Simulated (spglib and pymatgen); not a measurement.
Eu(BiPd)2: one structure

Space group P4/nmm, origin choice 1 (No. 129); a = 4.8187 Å, b = 4.8187 Å, c = 10.8403 Å, α = 90.00°, β = 90.00°, γ = 90.00°

```csv
atom,site,symmetry,x,y,z
Eu,2c,4mm,0.0000,0.5000,0.2331
Bi,2b,-4m2,0.5000,0.5000,0.5000
Bi,2c,4mm,0.5000,0.0000,0.1250
Pd,2a,-4m2,0.0000,0.0000,0.0000
Pd,2c,4mm,0.5000,0.0000,0.3708
```

Task: Which reflections appear in the electron diffraction pattern down [112]?

Result: one of each Friedel pair, out to 0.97 1/Å (kinematic intensities, thin crystal, no double diffraction; above 0.5 % of the strongest):

| hkl | g (1/Å) | d (Å) | I (%) |
|---|---|---|---|
| 1 -1 0 | 0.293 | 3.407 | 12 |
| 1 1 -1 | 0.308 | 3.251 | 7.0 |
| 2 -2 0 | 0.587 | 1.704 | 100 |
| 2 2 -2 | 0.615 | 1.625 | 3.4 |
| 3 -1 -1 | 0.663 | 1.509 | 1.6 |
| 1 -3 1 | 0.663 | 1.509 | 1.6 |
| 3 1 -2 | 0.682 | 1.467 | 27 |
| 1 3 -2 | 0.682 | 1.467 | 27 |
| 4 0 -2 | 0.850 | 1.176 | 1.7 |
| 0 4 -2 | 0.850 | 1.176 | 1.7 |
| 3 -3 0 | 0.880 | 1.136 | 1.8 |
| 4 2 -3 | 0.968 | 1.033 | 1.2 |
| 2 4 -3 | 0.968 | 1.033 | 1.2 |

Structure: Materials Project mp-1080767, relaxed with DFT. By spglib and pymatgen, symprec 0.01 Å.
